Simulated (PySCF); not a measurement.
Gas-phase reaction: InH2Cl + Cl2 = InHCl2 + HCl

Method: PySCF energies plus ideal-gas RRHO corrections (1 bar). † marks an energy on the PBE0/def2-TZVP geometry and frequencies; other levels use their own. All species are closed-shell singlets. In: scalar-relativistic def2 core potential, no spin-orbit coupling. InH2Cl, InHCl2: computed as isolated molecules; such fragments, hydroxides, amides, oligomers or adducts are transient or little studied in the gas.

PBE/def2-SVP gives ΔH°(298 K) = -277 kJ.

Q: What do PBE/def2-TZVP†, HF/def2-TZVP†, PBE0/def2-SVP† give?

A: PBE/def2-TZVP†: -262 kJ; HF/def2-TZVP†: -304 kJ; PBE0/def2-SVP†: -294 kJ. For scale, ΔH°(298 K) is -277 kJ at this level, -277 kJ at ωB97M-V/def2-TZVP†, and runs from -322 to -217 kJ over the 18 levels computed († marks an energy on the PBE0/def2-TZVP geometry).
